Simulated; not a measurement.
**Bands, cutoff and cost in G0W0 for Y2CF2/Y2CF2 (MXene multilayer)**

How do accuracy and time trade against each other in G0W0 on Y2CF2/Y2CF2 (MXene multilayer)?

Calculated with an electronic-structure code; G0W0 on PBE, plane waves, PAW.

## Step 1: Starting point

The cell holds 10 atoms: 2 C, 4 Y and 4 F. Its edges and angles: a = 3.591 Å, b = 3.591 Å, c = 46.300 Å, α = 90.0°, β = 90.0°, γ = 120.0°. It derives from C1F2Y2. Regions: layer 1 (Y2CF2), 5 atoms (1 C, 2 Y and 2 F); layer 2 (Y2CF2), 5 atoms (1 C, 2 Y and 2 F). Vacuum lies along c.

Coordinates:

```xyz
10
Lattice="3.5912 0.0000 0.0000 -1.7956 3.1101 0.0000 0.0000 0.0000 46.3000" Properties=species:S:1:pos:R:3
C     0.0000    0.0000   19.8982
Y     0.0000    2.0734   21.2581
Y     1.7956    1.0367   18.5328
F     1.7956    1.0367   22.3830
F     0.0000    2.0734   17.3728
C     0.0000    0.0000   26.4018
Y     0.0000    2.0734   27.7672
Y     1.7956    1.0367   25.0419
F     1.7956    1.0367   28.9272
F     0.0000    2.0734   23.9170
```

The structure was relaxed with PBE-D3(BJ). The runs that relaxed it are not among those shown. The default PAW set here is soft_2. Its files were made with PBE. The Coulomb interaction is cut off across the vacuum.

## Step 2: 173 empty bands, screening to 28 eV

G0W0 replaces the xc potential by the self-energy, built once from these orbitals. Only a window of levels is corrected, while the sums run over the empty bands that the input names.

input.yaml

```yaml
crystal:
  lattice:
    - [3.5911971115, 0.0, 0.0]
    - [-1.7955985558, 3.1100679286, 0.0]
    - [0.0, 0.0, 46.3]
  atoms:
    - { symbol: C, position: [0.0, 0.0, 0.4297657445] }
    - { symbol: "Y", position: [0.3333333333, 0.6666666667, 0.4591384985] }
    - { symbol: "Y", position: [0.6666666667, 0.3333333333, 0.4002769167] }
    - { symbol: F, position: [0.6666666667, 0.3333333333, 0.4834332773] }
    - { symbol: F, position: [0.3333333333, 0.6666666667, 0.375222731] }
    - { symbol: C, position: [0.0, 0.0, 0.5702342555] }
    - { symbol: "Y", position: [0.3333333333, 0.6666666667, 0.5997230833] }
    - { symbol: "Y", position: [0.6666666667, 0.3333333333, 0.5408615015] }
    - { symbol: F, position: [0.6666666667, 0.3333333333, 0.624777269] }
    - { symbol: F, position: [0.3333333333, 0.6666666667, 0.5165667227] }
  periodic: [true, true, false]
kpoints:
  mp_grid: { grid: [6, 6, 1] }
hamiltonian:
  xc: pbe
scf:
  occupations: { method: fixed }
gw:
  n_empty_bands: 173
  ecut_chi: 28
  qp_bands: [v3, c3]
  qp_kpoints: band_edges
  screening: { model: contour_deformation }
```

Started as:

```sh
dft run input.yaml --threads 4 --pin off --max-ram 17510MiB --backend cpu --events-out ev --progress --plain --runs-dir out
```

Numbers of over 12 decimals in the logs are rounded to 6 here.

The program printed:

```text
Engine: dft, aarch64-unknown-linux-gnu
Pseudopotentials: kind: paw
Pseudopotential: C, paw, valence charge 4, recommended cutoff 420 eV (normal), C.paw
Pseudopotential: Y, paw, valence charge 11, recommended cutoff 420 eV (normal), Y.paw
Pseudopotential: F, paw, valence charge 7, recommended cutoff 420 eV (normal), F.paw
Functional definition: PBE
  parameter kappa = 0.804
  parameter beta = 0.066725
  exchange = pbe_x(kappa = kappa, mu = beta*pi^2/3)
  correlation = pbe_c(beta = beta)
Crystal: 10 atoms, lattice volume = 517.119 Å³
Basis set: ecut = 420 eV, 9935 PW (Γ)
Bands: 50, of which v1, the nominal top of the filled ones, is band 40 counted from 1 (39 counted from 0)
Symmetry: 12 space group operations
Space group: P-3m1 (ITA 164), of the structure as read, at distance tolerance 8.0e-5 Å
k-points: 7 of 36
Non-local potential: C, projectors of the file, l = 0: 2, l = 1: 2, l = 2: 1
Non-local potential: Y, projectors of the file, l = 0: 3, l = 1: 2, l = 2: 2, l = 3: 1
Non-local potential: F, projectors of the file, l = 0: 2, l = 1: 2, l = 2: 1
PAW form: soft (Blöchl's): semilocal exchange-correlation on the pseudo side does not see the compensation charge
PAW one-centre angular grid: C, 110 points (default); XC on 64 Gauss nodes
PAW one-centre angular grid: Y, 590 points (default); XC on 64 Gauss nodes
PAW one-centre angular grid: F, 110 points (default); XC on 64 Gauss nodes
Initial density: superposition of atomic densities (neutral atoms: chi_scale 0, normalization atom), corrected by the library's trained network
Initial wavefunctions: pseudopotential atomic-orbital guess
Functional: x = pbe(κ = 0.804, μ = 0.219515), c = pbe(β = 0.066725)
SCF iter   1: F=—  HF=-19143.005363 eV  |F-HF|=—  |Δ(HF+E_count)|=         —  Δρ=2.52e-3  dr2=3.39e-2  ethr=1.77e-3  ⟨swp⟩=7.7  Hψ=1702  notcnv=0  defer=51
preconditioner: auto → Resta (q_TF=auto, 1.999 Å⁻¹)  ε∞=1.7  [insulator: Δε(μ)=1.102 eV  Ē_g=16.378 eV  n_scr=28 (ndim 8)  ℏωp=13.9 eV  f_vac=0.699  ε∞_Penn≈1.7  vacuum switching on, ρ_ref=1.9e-2 e/Å³]
SCF iter   2: F=—  HF=-19143.001887 eV  |F-HF|=—  |Δ(HF+E_count)|=   3.48e-3  Δρ=1.41e-3  dr2=2.89e-2  ethr=4.23e-5  ⟨swp⟩=4.3  Hψ=807  notcnv=0  defer=56
SCF iter   3: F=—  HF=-19143.000449 eV  |F-HF|=—  |Δ(HF+E_count)|=   1.44e-3  Δρ=8.66e-4  dr2=1.85e-2  ethr=3.61e-5  ⟨swp⟩=3.7  Hψ=472  notcnv=0  defer=56
SCF iter   4: F=—  HF=-19142.998446 eV  |F-HF|=—  |Δ(HF+E_count)|=   2.00e-3  Δρ=2.82e-4  dr2=3.27e-4  ethr=2.31e-5  ⟨swp⟩=2.7  Hψ=469  notcnv=0  defer=56
SCF iter   5: F=—  HF=-19142.998439 eV  |F-HF|=—  |Δ(HF+E_count)|=   6.72e-6  Δρ=1.08e-4  dr2=3.75e-5  ethr=4.09e-7  ⟨swp⟩=3.3  Hψ=736  notcnv=0  defer=56
SCF iter   6: F=—  HF=-19142.998461 eV  |F-HF|=—  |Δ(HF+E_count)|=   2.20e-5  Δρ=8.24e-5  dr2=2.55e-5  ethr=4.68e-8  ⟨swp⟩=3.3  Hψ=727  notcnv=0  defer=56
SCF iter   7: F=—  HF=-19142.998458 eV  |F-HF|=—  |Δ(HF+E_count)|=   3.22e-6  Δρ=2.39e-5  dr2=2.67e-6  ethr=3.19e-8  ⟨swp⟩=3.0  Hψ=585  notcnv=0  defer=56
SCF iter   8: F=—  HF=-19142.998457 eV  |F-HF|=—  |Δ(HF+E_count)|=   6.69e-7  Δρ=6.31e-6  dr2=1.38e-7  ethr=3.34e-9  ⟨swp⟩=2.9  Hψ=642  notcnv=0  defer=56
SCF iter   9: F=-19142.998458 eV  HF=-19142.998458 eV  |F-HF|=1.93e-8  |Δ(HF+E_count)|=   2.89e-7  Δρ=3.32e-6  dr2=6.03e-8  ethr=1.25e-10  ⟨swp⟩=24.3  Hψ=1960  notcnv=0
SCF 1 converged in 9 iterations: F = -19142.998458 eV  dr2 = 6.03e-8
  greatest PAW one-centre occupation: 0.993 electrons in one spin orbital (limit 2), on the Y atom at site 7 (counted from 0), in its partial waves of l = 0
NSCF: frozen V_eff on 7 k-points
G₀W₀ screening: q 1/7
[... further progress lines ...]
SCF converged after 9 iterations
Free energy (F): -19142.998458 eV
Harris-Foulkes:  -19142.998458 eV  (|F-HF|=1.93e-8)
Internal energy: -19142.998458 eV  (E = F + TS)
E sigma→0 (E₀):  -19142.998458 eV
Fermi energy:    -4.242866 eV
--- Per-component energies (eV) ---
  E_band       = -1566.079543
  E_kinetic    = 2229.514838
  E_local      = -380536.770999  (includes V_loc(G=0)·N_el)
  E_nonlocal   = 544.799004
  E_hartree    = 189009.449022
  E_xc         = -1115.721267
  E_vxc        = -1333.775752  (∫ρ·V_xc dr)
  E_paw        = -12300.625228  (= ΣΔE_a)
  E_vpaw       = -488.751465  (= ΣTr[D̂ρ^β])
  E_aug_tail   = 0.008291  (compensation charges beyond the density's cutoff)
  E_ewald      = 183026.347881
  E_smearing   = -0.000000  (= −TS)
  E_closure    = 0.000000  (closes the sum)
  Σ components = -19142.998458   (vs F -19142.998458, Δ=0.00e0)
--- Band table (eV; the first three rows and the last of 7) ---
  k-point 0: bands = [... 36 lower, -4.2435, -4.2435, -4.2429, -4.2429, -1.4111 (-1.4111°), -1.3886 (-1.3886°), -1.1421 (-1.1421°), -1.1421 (-1.1421°), ... 6 higher]
  k-point 1: bands = [... 36 lower, -4.9023, -4.8160, -4.3447, -4.3104, -1.8706, -1.7777, -1.1513 (-1.1513°), -1.0303 (-1.0303°), ... 6 higher]
  k-point 2: bands = [... 36 lower, -4.9583, -4.9107, -4.4173, -4.3929, -2.7759, -2.6138, -0.5326, -0.2730, ... 6 higher]
  k-point 6: bands = [... 36 lower, -5.3868, -5.3868, -4.8264, -4.7982, -1.4022, -1.1839, -0.3801, -0.3801, ... 6 higher]
  ° read free of the cell's end (the report's vacuum.weakly_bound_levels)
--- G₀W₀: contour deformation, 6 samples at zero and on the imaginary axis and 2 off it, 36 q-points, 173 empty bands' worth ---
  eigenvalues of the whole cell's RPA ε∞ on this k-mesh (on a slab, of 1 + 4πα/V) = 1.2144, 3.4652, 3.4652; static W/v taken at q = 0 is 0.445994
  gw.qp_kpoints: band_edges: 6 of 7 stored k-points solved, in 1 pass; an edge of the gap read off the rows below is read off those points alone
    valence top: of the k-points left out ik 6 came nearest to being solved in a further pass, in band 40 (counted from 1, as in the quasiparticle table): it holds the edge there only if its correction is more favourable than any solved in that band by at least 0.545 eV; those differ by 0.158 eV
    conduction bottom: of the k-points left out ik 6 came nearest to being solved in a further pass, in band 41 (counted from 1, as in the quasiparticle table): it holds the edge there only if its correction is more favourable than any solved in that band by at least 1.326 eV; those differ by 0.498 eV
  `?` marks the rows in doubt; gw_qp.tsv's column doubts and the gw_qp event give each row's grounds
    ik  band        ε_KS         Σx   Σc(E_QP)       V_xc       Z   E_QP_lin       E_QP  E_QP is
     0    38     -4.2435   -17.1457     2.2402   -15.1149  0.7183    -4.0360    -4.0341  root
     0    39     -4.2429   -17.0799     2.2289   -15.0638  0.7182    -4.0320    -4.0300  root
     0    40     -4.2429   -17.0799     2.2289   -15.0638  0.7182    -4.0320    -4.0300  root
     0    41     -1.4111    -3.8973    -2.7358    -7.1351  0.7994    -0.8952    -0.9091  root
     0    42     -1.3886    -3.8933    -2.7105    -7.1202  0.7989    -0.8570    -0.8722  root
     0    43     -1.1421    -8.5197    -4.5558   -14.1789  0.7252     0.1674    -0.0386  root ?
     1    38     -4.8160   -16.7545     2.3782   -14.4885  0.7073    -4.7045    -4.7038  root
     1    39     -4.3447   -16.7915     2.2270   -14.7879  0.7162    -4.1236    -4.1213  root
     1    40     -4.3104   -16.9122     2.2409   -14.8930  0.7170    -4.0908    -4.0887  root
     1    41     -1.8706    -8.4213    -4.0612   -13.4825  0.7374    -0.7637    -0.8706  root ?
     1    42     -1.7777    -8.4914    -4.1177   -13.6170  0.7341    -0.6472    -0.7699  root ?
     1    43     -1.1513    -5.9279    -3.4961   -10.1443  0.7655    -0.3952    -0.4310  root
     2    38     -4.9107   -17.2202     2.6487   -14.5641  0.7100    -4.9181    -4.9181  root
     2    39     -4.4173   -16.8026     2.2923   -14.7341  0.7144    -4.1958    -4.1935  root
     2    40     -4.3929   -16.8631     2.2960   -14.7904  0.7150    -4.1719    -4.1697  root
     2    41     -2.7759    -8.6126    -3.6961   -13.2443  0.7465    -1.7651    -1.8403  root
     2    42     -2.6138    -8.8280    -3.7400   -13.5019  0.7429    -1.5917    -1.6799  root
     2    43     -0.5326    -7.5355    -4.0245   -12.4070  0.7452     0.3800     0.3144  root
     3    38     -4.7771   -17.0442     2.5835   -14.5153  0.7117    -4.7226    -4.7224  root
     3    39     -4.4220   -16.9598     2.3319   -14.8441  0.7142    -4.2078    -4.2057  root
     3    40     -4.4030   -16.9973     2.3323   -14.8814  0.7148    -4.1888    -4.1866  root
     3    41     -3.1252    -8.6875    -3.5477   -13.1339  0.7487    -2.1572    -2.2265  root
     3    42     -2.9298    -9.0582    -3.5796   -13.5274  0.7449    -1.9551    -2.0402  root
     3    43      0.0072    -8.0797    -4.3832   -13.4399  0.7270     1.0654     0.9843  root
     4    38     -5.0438   -17.1451     2.5897   -14.5007  0.7090    -5.0986    -5.0984  root
     4    39     -4.6660   -16.3642     2.2140   -14.3342  0.7104    -4.4837    -4.4820  root
     4    40     -4.6659   -16.4344     2.2396   -14.3785  0.7103    -4.4839    -4.4823  root
     4    41     -1.6620    -8.5556    -4.0558   -13.5770  0.7340    -0.5983    -0.6965  root
     4    42     -1.6555    -9.2588    -3.9704   -14.2543  0.7295    -0.5045    -0.6303  root ?
     4    43     -1.5561    -8.3761    -4.2227   -13.6154  0.7292    -0.4077    -0.5395  root ?
     5    38     -4.9185   -16.4319     2.3620   -14.1803  0.7057    -4.8087    -4.8080  root
     5    39     -4.8204   -16.8288     2.5482   -14.3522  0.7096    -4.7491    -4.7488  root
     5    40     -4.7980   -16.9215     2.5650   -14.4217  0.7105    -4.7329    -4.7327  root
     5    41     -2.2166    -9.1086    -3.7521   -13.8362  0.7374    -1.1466    -1.2411  root
     5    42     -2.0575    -9.1827    -3.8440   -14.0069  0.7326    -0.9723    -1.0774  root ?
     5    43     -0.6171    -8.7176    -4.3728   -14.1275  0.7071     0.4928     0.4199  root
```

Wall time 91 s (4 threads of Arm Neoverse V1, shared host); peak memory 1.7 GiB.

In the SCF lines HF is the Harris–Foulkes energy and dr2 the Hartree energy of the density residual, in eV; the loop may stop once dr2 is under the threshold and the program's other checks hold. Hψ counts applications of the Hamiltonian.

This step gave:

- bands summed: 213
- plane waves in the screening matrix: 201
- q-points in the mesh: 36
- G0W0 gap on the mesh: 1.804 eV
- k of the valence top: 0, 0, 0
- k of the conduction bottom: 0, -0.5, 0
- starting gap on the mesh: 1.118 eV
- Z at the valence top: 0.7182
- Z at the conduction bottom: 0.7487
- least direct G0W0 gap on the computed points: 1.960 eV

The gap on the mesh goes from 1.12 eV to 1.80 eV, a correction of +0.69 eV. Between the two edge states, bare exchange in place of the xc potential would open the gap by 6.46 eV, and correlation takes back 5.78 eV.

## Step 3: 415 empty bands, screening to 50 eV

Another rung: the empty bands reach about as high as the screening cutoff, so the two stay in balance.

input.yaml, as its differences from that of step 2:

```diff
@@ -23,5 +23,6 @@
   occupations: { method: fixed }
+  convergence: { dr2_threshold: 1.0e-10 }
 gw:
-  n_empty_bands: 173
-  ecut_chi: 28
+  n_empty_bands: 415
+  ecut_chi: 50.0
   qp_bands: [v3, c3]
```

The program printed:

```text
[...]
Crystal: 10 atoms, lattice volume = 517.119 Å³
Basis set: ecut = 420 eV, 9935 PW (Γ)
Bands: 50, of which v1, the nominal top of the filled ones, is band 40 counted from 1 (39 counted from 0)
Symmetry: 12 space group operations
[...]
k-points: 7 of 36
[...]
SCF iter   1: F=—  HF=-19143.005363 eV  |F-HF|=—  |Δ(HF+E_count)|=         —  Δρ=2.52e-3  dr2=3.39e-2  ethr=1.77e-3  ⟨swp⟩=7.7  Hψ=1702  notcnv=0  defer=51
[...]
SCF iter  13: F=-19142.998458 eV  HF=-19142.998458 eV  |F-HF|=5.09e-11  |Δ(HF+E_count)|=  5.46e-11  Δρ=5.47e-8  dr2=3.06e-11  ethr=1.00e-12  ⟨swp⟩=2.1  Hψ=780  notcnv=0
SCF 1 converged in 13 iterations: F = -19142.998458 eV  dr2 = 3.06e-11
[...]
NSCF: frozen V_eff on 7 k-points
G₀W₀ screening: q 1/7
[... further progress lines ...]
SCF converged after 13 iterations
Free energy (F): -19142.998458 eV
[...]
Internal energy: -19142.998458 eV  (E = F + TS)
E sigma→0 (E₀):  -19142.998458 eV
Fermi energy:    -4.242699 eV
[...]
--- Band table (eV; the first three rows and the last of 7) ---
  k-point 0: bands = [... 36 lower, -4.2433, -4.2433, -4.2427, -4.2427, -1.4106 (-1.4106°), -1.3881 (-1.3881°), -1.1420 (-1.1420°), -1.1420 (-1.1420°), ... 6 higher]
  k-point 1: bands = [... 36 lower, -4.9022, -4.8159, -4.3445, -4.3102, -1.8705, -1.7776, -1.1510 (-1.1510°), -1.0300 (-1.0300°), ... 6 higher]
  k-point 2: bands = [... 36 lower, -4.9581, -4.9106, -4.4171, -4.3927, -2.7758, -2.6137, -0.5325, -0.2728, ... 6 higher]
  k-point 6: bands = [... 36 lower, -5.3866, -5.3866, -4.8263, -4.7980, -1.4021, -1.1838, -0.3800, -0.3800, ... 6 higher]
  ° read free of the cell's end (the report's vacuum.weakly_bound_levels)
[...]
0    38     -4.2433   -17.1457     1.9722   -15.1149  0.7093    -4.3020    -4.3018  root
     0    39     -4.2427   -17.0798     1.9574   -15.0638  0.7092    -4.3014    -4.3012  root
     0    40     -4.2427   -17.0798     1.9574   -15.0638  0.7092    -4.3014    -4.3012  root
     0    41     -1.4106    -3.8995    -2.7887    -7.1384  0.7977    -0.9498    -0.9605  root
     0    42     -1.3881    -3.8957    -2.7615    -7.1238  0.7971    -0.9097    -0.9216  root
     0    43     -1.1420    -8.5197    -4.7473   -14.1789  0.7192    -0.1526    -0.2302  root
     1    38     -4.8159   -16.7544     2.1193   -14.4885  0.6991    -4.9637    -4.9625  root
     1    39     -4.3445   -16.7915     1.9388   -14.7879  0.7074    -4.4095    -4.4093  root
[...]
5    40     -4.7978   -16.9214     2.2967   -14.4217  0.7016    -5.0030    -5.0008  root
     5    41     -2.2165    -9.1087    -3.9391   -13.8362  0.7310    -1.3794    -1.4280  root
     5    42     -2.0574    -9.1828    -4.0264   -14.0069  0.7254    -1.2045    -1.2597  root
     5    43     -0.6170    -8.7177    -4.5737   -14.1275  0.6878     0.2349     0.2191  root
```

It took 4.5 min on 4 threads; peak memory 3.5 GiB; 18 min of CPU time.

Numbers from this step:

- bands summed: 455
- plane waves in the screening matrix: 401
- q-points in the mesh: 36
- G0W0 gap on the mesh: 1.895 eV
- k of the valence top: 0, 0, 0
- k of the conduction bottom: 0, -0.5, 0
- starting gap on the mesh: 1.118 eV
- Z at the valence top: 0.7092
- Z at the conduction bottom: 0.7423
- least direct G0W0 gap on the computed points: 2.075 eV

Against the run with 6×6×1 mesh, 173 empty bands, screening to 28 eV, the gap moves by +0.09 eV.

## Step 4: Side by side

Times are wall times on 4 threads of Arm Neoverse V1, shared host, good to a factor of about two.

```
 mesh        files            frequency  bands summed  cutoff (eV)  start (eV)  G0W0 (eV)     time  host memory (GiB)
6×6×1  default PAW  contour deformation           213           28       1.118      1.804     91 s                1.7
6×6×1  default PAW  contour deformation           455           50       1.118      1.895  4.5 min                3.5
```

The parts of the quasiparticle energy at the two band edges (eV; QP = start + Σx + Σc − Vxc):

| run | edge | start | Σx | Σc | Vxc | Z | QP |
| --- | --- | --- | --- | --- | --- | --- | --- |
| 213 bands | valence top | -4.24 | -17.08 | 2.23 | -15.06 | 0.72 | -4.03 |
| 213 bands | conduction bottom | -3.13 | -8.69 | -3.55 | -13.13 | 0.75 | -2.23 |
| 455 bands | valence top | -4.24 | -17.08 | 1.96 | -15.06 | 0.71 | -4.30 |
| 455 bands | conduction bottom | -3.13 | -8.69 | -3.73 | -13.13 | 0.74 | -2.41 |

## Step 5: Outcome

* 213 bands, 28 eV: 1.804 eV
* 455 bands, 50 eV: 1.895 eV
* estimated limit in bands and cutoff: 1.97 eV
* mesh and start: 6×6×1, PBE

A line in one over the bands through the two rungs gives 1.97 eV, +0.08 eV from the top rung; with two points alone it is an unchecked estimate. The rungs stand 0.17 eV (213 bands) and 0.08 eV (455 bands) from it. From 213 to 455 bands the gap moves by +0.09 eV while the time grows 3.0-fold. Σc changes by −0.27 eV at the valence top and −0.18 eV at the conduction bottom, so the levels themselves move more than the gap between them. Here neighbouring layers have come within bonding distance, so this is no stack of separate sheets. The mesh in the plane is coarse for a sheet; gap and any exciton binding can still move on denser ones. The many-body steps are scalar-relativistic: spin-orbit coupling is not in them.

[Paths, hosts, dates, memory and timing lines, banners, echoed tables and standing remarks are left out of the program output.]

[Logs are printed without paths, hosts, clocks, repeated set-up lines and the standing remarks that a program may print on its own settings, such as how far it seeks lower states.]

[Runs of the session that timed out or met a known fault of the program may be left out.]

[Cells called generated may have been cut or substituted from an entry of the Crystallography Open Database or the Materials Project.]

[Hosts, paths, dates, database ids (printed as entryN), source tags and the programs' standing remarks are cut or masked in the printed files.]
